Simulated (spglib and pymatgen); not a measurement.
# YZn2: one structure

The cell below is in an arbitrary setting: basis, origin, orientation and order of atoms are not standard.

```cif
data_Y4Zn8
_chemical_formula_sum 'Y4 Zn8'
_space_group_name_H-M_alt 'P 1'
_space_group_IT_number 1
_cell_length_a 7.67382
_cell_length_b 5.42621
_cell_length_c 9.39847
_cell_angle_alpha 90.000
_cell_angle_beta 35.264
_cell_angle_gamma 90.000
loop_
_space_group_symop_operation_xyz
  'x, y, z'
loop_
_atom_site_label
_atom_site_type_symbol
_atom_site_fract_x
_atom_site_fract_y
_atom_site_fract_z
_atom_site_occupancy
Y1 Y 0.03739 0.41020 0.10576 1
Y2 Y 0.78739 0.91020 0.10576 1
Y3 Y 0.78739 0.41020 0.60576 1
Y4 Y 0.03739 0.91020 0.60576 1
Zn1 Zn 0.41239 0.66020 0.10576 1
Zn2 Zn 0.41239 0.16020 0.60576 1
Zn3 Zn 0.41239 0.16020 0.10576 1
Zn4 Zn 0.91239 0.41020 0.85576 1
Zn5 Zn 0.41239 0.66020 0.60576 1
Zn6 Zn 0.91239 0.91020 0.35576 1
Zn7 Zn 0.41239 0.91020 0.85576 1
Zn8 Zn 0.41239 0.41020 0.35576 1
```

Problem. Find the space group, the conventional cell and the occupied Wyckoff positions.

Solution. Cubic, point group m-3m, Pearson symbol cF24, cubic Laves (MgCu2 type) structure; the primitive cell holds 6 atoms. Sites, in one of the equivalent choices of origin:

Space group Fd-3m, origin choice 1 (No. 227); a = 7.674 Å, b = 7.674 Å, c = 7.674 Å, α = 90.00°, β = 90.00°, γ = 90.00°

```tsv
atom	site	symmetry	x	y	z
Y	8a	-43m	0.0000	0.0000	0.0000
Zn	16d	.-3m	0.6250	0.6250	0.6250
```

The structure is the DFT-relaxed one (GGA, GGA+U or r2SCAN) of Materials Project entry mp-1072382. Analysis: spglib and pymatgen, 0.01 Å.
